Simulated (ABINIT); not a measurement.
ABINIT 10.0.3, DFT, PBE, plane waves, JTH v2.0 PBE PAW: YBPd3 (from the phase in space group 221, mp-1018643) (BYPd3), 5 atoms. Basis and mesh were picked for this test and aren't claimed converged.

cell: 4.33, 4.33, 4.33 Å; 90, 90, 90°
task: scf
ecut: 17.5 Ha
pawecutdg: 35 Ha
nband: 40
k mesh (ngkpt): 4×4×4
shiftk: 0×0×0
nstep: 100
tolvrs: 1e-09
occopt: 7
tsmear: 0.002 Ha
prtwf: 0
prtden: 0
paral_kgb: 1
ranks over k-points and spins (np_spkpt): 2
ranks over bands (npband): 1
ranks over FFT planes (npfft): 1
bands a rank in one block (bandpp): 40
wfoptalg: 114
nline: 4 (default)
kptopt: 1 (default)
k-points after symmetry: 10
bands: 40
symmetry operations: 48

Settings of this run: diemac = 12, iscf = 12, iprcel = 0, dielng = 1.07748; 2 ranks.

```
iteration  deltaE (Ha)     residm      nres2
---------  -----------  ---------  ---------
1           -4.282E+02  5.695E-04  1.446E+01
2           -6.634E-03  3.584E-06  1.079E+01
3           -4.774E-02  1.357E-05  2.416E+01
4           -1.390E-01  4.046E-05  4.143E+01
5           -1.313E-01  4.782E-05  7.925E+01
6           -4.853E-01  1.154E-04  1.230E+02
7           -5.372E-02  8.138E-05  2.173E+02
8           -1.489E+00  4.360E-04  2.858E+02
9            9.716E-01  4.078E-03  3.027E+02
10          -1.423E+00  9.116E-04  3.237E+02
11           1.292E+00  1.507E-03  3.389E+02
12          -1.606E+00  1.207E-03  3.483E+02
13           1.580E+00  3.522E-03  3.366E+02
14          -1.431E+00  1.899E-03  3.327E+02
…                    …          …          …
51           1.517E+00  4.714E-03  3.427E+02
52          -1.521E+00  9.275E-04  3.424E+02
53           1.523E+00  1.403E-03  3.419E+02
54          -1.516E+00  8.708E-04  3.419E+02
55           1.516E+00  1.434E-03  3.422E+02
56          -1.520E+00  2.529E-03  3.425E+02
57           1.518E+00  1.412E-03  3.425E+02
58          -1.518E+00  2.403E-03  3.426E+02
…                    …          …          …
93           1.510E+00  1.429E-03  3.421E+02
94          -1.525E+00  2.101E-03  3.428E+02
95           1.522E+00  1.557E-03  3.420E+02
96          -1.510E+00  2.091E-03  3.417E+02
97           1.510E+00  1.423E-03  3.429E+02
98          -1.527E+00  2.108E-03  3.432E+02
99           1.527E+00  1.397E-03  3.422E+02
100         -1.512E+00  8.436E-04  3.421E+02
```

It was not converged within nstep = 100 iterations.

Q: What should be changed so that self-consistency is reached?

A: One answer among several that fit: iscf = 14 (13 SCF iterations), all else kept. With more settings changed, the fewest of all runs of this system: diemac = 1, iscf = 17 (default), npulayit = 7 (default), diemix = 0.7 (default) (10). Counts are of single runs.
